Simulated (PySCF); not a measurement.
Cl8Si3. Atoms are numbered in the order given.

```xyz
11

Cl     1.9268     1.6805    -1.5400
Si     1.9384     0.0000    -0.3479
Cl     1.9268    -1.6805    -1.5400
Cl     3.6125     0.0000     0.8487
Si     0.0000     0.0000     0.9496
Cl     0.0000    -1.7028     2.1268
Cl     0.0000     1.7028     2.1268
Si    -1.9384     0.0000    -0.3479
Cl    -1.9268     1.6805    -1.5400
Cl    -3.6125     0.0000     0.8487
Cl    -1.9268    -1.6805    -1.5400
```
Charge 0, spin multiplicity 1.

Geometry optimised at B3LYP-D3(BJ)/def2-SVP. Other conformers were not sampled.

Computed with PySCF with TDA-LC-ωPBE/def2-SVP.

Vertical excitations. The molecule is in vacuum. State labels are in the subgroup C2v.

**Question.** Estimate the UV-visible absorptions. (Estimate from the structure and the level; the computed values follow.)

**Answer.** 
| state | symmetry | energy (eV) | λ (nm) | f | main pairs |
|---|---|---|---|---|---|
| S1 | B1 | 6.04 | 205 | 0.102 | HOMO→LUMO 92 % |
| S2 | A2 | 6.13 | 202 | 0.000 | HOMO→LUMO+1 94 % |
| S3 | B1 | 7.34 | 169 | 0.515 | HOMO→LUMO+2 86 % |
| S4 | A1 | 7.46 | 166 | 0.041 | HOMO−1→LUMO 88 % |
| S5 | B2 | 7.53 | 165 | 0.030 | HOMO−1→LUMO+1 50 %, HOMO−4→LUMO 12 %, HOMO−3→LUMO 11 % |
| S6 | A1 | 7.76 | 160 | 0.070 | HOMO→LUMO+3 65 %, HOMO−4→LUMO+1 13 % |
| S7 | A2 | 7.93 | 156 | 0.000 | HOMO−2→LUMO 45 %, HOMO−5→LUMO 19 %, HOMO−9→LUMO 14 % |
| S8 | A1 | 7.99 | 155 | 0.108 | HOMO−4→LUMO+1 44 %, HOMO→LUMO+3 15 %, HOMO−3→LUMO+1 12 %, HOMO−1→LUMO+2 7 % |
| S9 | B2 | 8.00 | 155 | 0.019 | HOMO−4→LUMO 49 %, HOMO→LUMO+4 20 % |
| S10 | A2 | 8.06 | 154 | 0.000 | HOMO−5→LUMO 25 %, HOMO−2→LUMO 25 %, HOMO−9→LUMO 20 %, HOMO−11→LUMO 6 % |
| T1 | B1 | 5.11 | 243 | 0 | HOMO→LUMO 92 % |
| T2 | A2 | 5.34 | 232 | 0 | HOMO→LUMO+1 91 % |
| T3 | A1 | 6.33 | 196 | 0 | HOMO−1→LUMO 48 %, HOMO→LUMO+3 31 % |
| T4 | B1 | 6.35 | 195 | 0 | HOMO→LUMO+2 81 % |
Triplets are in the Tamm–Dancoff approximation.
